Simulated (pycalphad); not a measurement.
All values are pycalphad results on the COST 507 light-alloy database (1999) (1 atm), not direct measurements. The data set is of 1999 and partly superseded. Phase fractions are per mole of atoms.

Problem. Give the equilibrium state of Al-18.78Cu-4.63Mg (wt.%) at 825 K.

Solution. liquid, fraction 0.705, with 24.5 Cu, 5.7 Mg wt.%; fcc, fraction 0.295, with 3.4 Cu, 1.8 Mg wt.%.

Problem. Give the equilibrium state of Al-18.78Cu-4.63Mg (wt.%) at 675 K.

Solution. fcc, fraction 0.701, with 1.8 Cu, 1.4 Mg wt.%; SPHASE, fraction 0.187, with 44.8 Cu, 17.1 Mg wt.%; ALCU_THETA, fraction 0.112, with 53.5 Cu, no Mg wt.%.

Database names, with the compositions (at.%) that they take in these runs: SPHASE: Al 50 Cu 25 Mg 25; ALCU_THETA: Al 67 Cu 32. An entry "none" or "no" means that the model of the phase leaves that element out.
